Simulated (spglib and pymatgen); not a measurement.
## GdBi structure problem

The cell below is in an arbitrary setting: basis, origin, orientation and order of atoms are not standard.

```cif
data_Bi2Gd2
_chemical_formula_sum 'Bi2 Gd2'
_space_group_name_H-M_alt 'P 1'
_space_group_IT_number 1
_cell_length_a 6.38830
_cell_length_b 4.51721
_cell_length_c 6.38830
_cell_angle_alpha 45.000
_cell_angle_beta 90.000
_cell_angle_gamma 90.000
loop_
_space_group_symop_operation_xyz
  'x, y, z'
loop_
_atom_site_label
_atom_site_type_symbol
_atom_site_fract_x
_atom_site_fract_y
_atom_site_fract_z
_atom_site_occupancy
Bi1 Bi 0.39773 0.66644 0.46234 1
Bi2 Bi 0.89773 0.66644 0.96234 1
Gd1 Gd 0.39773 0.66644 0.96234 1
Gd2 Gd 0.89773 0.66644 0.46234 1
```

Problem. Reduce this cell to its standard setting and name the space group.

Solution. Cubic, point group m-3m, Pearson symbol cF8, rock salt structure; the primitive cell holds 2 atoms. Sites, in one of the equivalent choices of origin:

Space group Fm-3m (No. 225); a = b = c = 6.3883 Å, α = β = γ = 90.00°

```csv
atom,site,symmetry,x,y,z
Gd,4a,m-3m,0.0000,0.0000,0.0000
Bi,4b,m-3m,0.5000,0.5000,0.5000
```

Coordinates from mp-614481 of the Materials Project (computed, not measured). Analysis: spglib and pymatgen, 0.01 Å.
